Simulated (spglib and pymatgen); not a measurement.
Space group Cmmm (No. 65); a = 11.744 Å, b = 12.062 Å, c = 3.861 Å, α = 90.00°, β = 90.00°, γ = 90.00°

```csv
atom,site,symmetry,x,y,z
Y,4j,m2m,0.5000,0.3121,0.5000
Y,4h,2mm,0.1509,0.5000,0.5000
Ni,4f,..2/m,0.2500,0.2500,0.5000
Ni,2a,mmm,0.0000,0.0000,0.0000
Ni,8p,..m,0.1076,0.3235,0.0000
Ni,8p,..m,0.1825,0.1082,0.0000
Ni,4h,2mm,0.3759,0.5000,0.5000
C,4i,m2m,0.0000,0.4435,0.0000
C,4e,..2/m,0.2500,0.2500,0.0000
```

Question: How many optical modes are there at Γ, of which symmetry, and which show in IR and Raman spectra?

Answer: Point group mmm, 21 atoms in the primitive cell, 63 modes. Γ = 8Ag + 8B1g + 4B2g + 4B3g + 4Au + 9B1u + 13B2u + 13B3u. Acoustic: B1u + B2u + B3u. IR active: 8B1u + 12B2u + 12B3u. Raman active: 8Ag + 8B1g + 4B2g + 4B3g. Silent: 4Au. (Labels as in phonopy's character tables, standard setting.)

Structure: Materials Project mp-1191870, relaxed with DFT. By spglib and pymatgen, symprec 0.01 Å.
